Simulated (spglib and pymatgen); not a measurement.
# Li₂Mg: a form to analyse

A powder of Li2Mg is trigonal.

Simulated powder pattern, Fe Kα, λ = 1.93735 Å (kinematic, ideal powder, no thermal factors, no anomalous dispersion; the 18 strongest lines at most, above 1 %, up to 2θ = 90°):

```json
[
 {"2θ (°)": "22.00", "I/Imax (%)": "54"},
 {"2θ (°)": "25.47", "I/Imax (%)": "28"},
 {"2θ (°)": "28.53", "I/Imax (%)": "22"},
 {"2θ (°)": "38.61", "I/Imax (%)": "8.9"},
 {"2θ (°)": "42.89", "I/Imax (%)": "43"},
 {"2θ (°)": "44.87", "I/Imax (%)": "25"},
 {"2θ (°)": "44.88", "I/Imax (%)": "6.7"},
 {"2θ (°)": "48.71", "I/Imax (%)": "100"},
 {"2θ (°)": "50.55", "I/Imax (%)": "4.3"},
 {"2θ (°)": "52.32", "I/Imax (%)": "4.1"},
 {"2θ (°)": "59.04", "I/Imax (%)": "2.6"},
 {"2θ (°)": "59.06", "I/Imax (%)": "2.7"},
 {"2θ (°)": "63.81", "I/Imax (%)": "27"},
 {"2θ (°)": "68.40", "I/Imax (%)": "3.5"},
 {"2θ (°)": "69.89", "I/Imax (%)": "3.5"},
 {"2θ (°)": "78.58", "I/Imax (%)": "15"},
 {"2θ (°)": "82.81", "I/Imax (%)": "8.5"},
 {"2θ (°)": "85.56", "I/Imax (%)": "21"}
]
```

### Question
Assign Miller indices and find the cell.

### Answer
Centring R, a = b = 5.2990 Å, c = 15.2308 Å, α = β = 90.00°, γ = 120.00°. Lines: 22.00° (0003), 25.47° (1 0 -1 1), 28.53° (0 1 -1 2), 38.61° (1 0 -1 4), 42.89° (1 1 -2 0), 44.87° (0006), 44.88° (0 1 -1 5), 48.71° (1 1 -2 3), 50.55° (0 2 -2 1), 52.32° (2 0 -2 2), 59.04° (1 0 -1 7), 59.06° (0 2 -2 4), 63.81° (1 1 -2 6), 68.40° (2 1 -3 1), 69.89° (1 2 -3 2), 78.58° (3 0 -3 0), 82.81° (3 0 -3 3)+(0 3 -3 3), 85.56° (1 1 -2 9). The structure behind the pattern has space group R32, hexagonal axes (No. 155); the lines alone need not fix it.

Structure: Materials Project mp-976885, relaxed with DFT. By spglib and pymatgen, symprec 0.01 Å.
